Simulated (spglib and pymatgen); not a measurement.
This cell was written in a non-standard basis with a shifted origin.

```xyz
26
Lattice="0.0000 -7.0480 0.0000 -5.6722 0.0000 0.0000 5.8324 0.0000 -9.7651" Properties=species:S:1:pos:R:3 pbc="T T T"
C      1.7329    -3.4746    -9.7312
C      4.4473    -6.9986    -8.1258
K      1.6777    -5.1753    -6.2988
K      1.6777    -1.7739    -6.2988
K     -1.3299    -1.6513    -1.7932
K      4.5642    -3.4746    -8.1600
K      1.6160    -6.9986    -9.6971
K     -1.3299    -5.2979    -1.7932
Mn    -1.0811    -6.9986    -5.3760
Mn     1.4289    -3.4746    -2.7160
O     -4.1688    -1.2157    -2.4142
O     -1.1555    -4.7397    -5.6777
O     -2.3868    -6.9986    -3.7179
O     -2.9376    -3.4746    -4.3741
O     -4.1688    -5.7335    -2.4142
O      1.7615    -3.4746    -8.4335
O      4.4187    -6.9986    -9.4236
O      3.3446    -6.9986    -7.4276
O     -5.2364    -3.4746    -0.6096
O     -0.5396    -3.4746    -3.5314
O      0.8874    -6.9986    -4.5606
O     -1.1555    -2.2095    -5.6777
O     -0.0879    -6.9986    -7.4823
O     -2.9967    -3.4746    -0.6643
P      1.7792    -6.9986    -3.2882
P     -1.4314    -3.4746    -4.8038
```

Task: Determine the space group and list the independent atoms.

Result: Monoclinic, point group 2/m, Pearson symbol mP26; the primitive cell holds 26 atoms. Sites, in one of the equivalent choices of origin:

Space group P2₁/m (No. 11); a = 5.672 Å, b = 7.048 Å, c = 9.766 Å, α = γ = 90.00°, β = 90.94°

```csv
atom,site,symmetry,x,y,z
K,2e,m,0.2379,0.2500,0.9213
K,4f,1,0.2586,0.5087,0.2693
Mn,2e,m,0.7749,0.2500,0.3638
P,2e,m,0.2852,0.2500,0.5776
C,2e,m,0.7416,0.2500,0.0822
O,2e,m,0.2672,0.7500,0.0507
O,2e,m,0.9439,0.2500,0.1481
O,2e,m,0.5492,0.2500,0.1537
O,4f,1,0.2391,0.0705,0.6671
O,2e,m,0.5495,0.2500,0.5336
O,2e,m,0.1243,0.2500,0.4473
```

Coordinates from mp-1178149 of the Materials Project (computed, not measured). Analysis: spglib and pymatgen, 0.01 Å.
